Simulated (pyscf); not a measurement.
Single points on ωB97X-D3(BJ)/def2-SVP structures (PySCF, gas phase).

Problem. PBE/def2-TZVP puts the barrier of H₃C–CH₂–O–Ge(OH)(OH)–OH -> HO–Ge(OH)(OH)–OH + ethylene (H₂C=CH₂) (elimination; singlet surface; C–O, C–H broken, H–O formed) at 241.3 kJ/mol and the reaction energy at +65.7 kJ/mol, from the reactant's lowest minimum found. What do B3LYP-D3(BJ)/def2-TZVP, PBE0-D3(BJ)/def2-TZVP, ωB97M-D3(BJ)/def2-TZVP give on the same structures?

Solution. B3LYP-D3(BJ): ΔE‡ = 266.9 kJ/mol, ΔE = +66.5 kJ/mol; PBE0-D3(BJ): ΔE‡ = 276.5 kJ/mol, ΔE = +83.7 kJ/mol; ωB97M-D3(BJ): ΔE‡ = 278.2 kJ/mol, ΔE = +67.9 kJ/mol. PBE's barrier lies under all of them, by 25.6 to 36.9 kJ/mol. Its reaction energy matches one of them and lies within 18.0 kJ/mol of the others. Low barriers are usual for a GGA, whose delocalisation error favours stretched bonds. On the product side the descent ends in a complex, 21.6 kJ/mol under the separated species and 230.8 kJ/mol under the saddle at ωB97X-D3(BJ)/def2-TZVP. At ωB97X-D3(BJ)/def2-TZVP the barrier from the zero used here is 291.8 kJ/mol. One saddle was located; it need not be the lowest between these sides. Elements up to Kr have no core potential and no relativistic terms here.
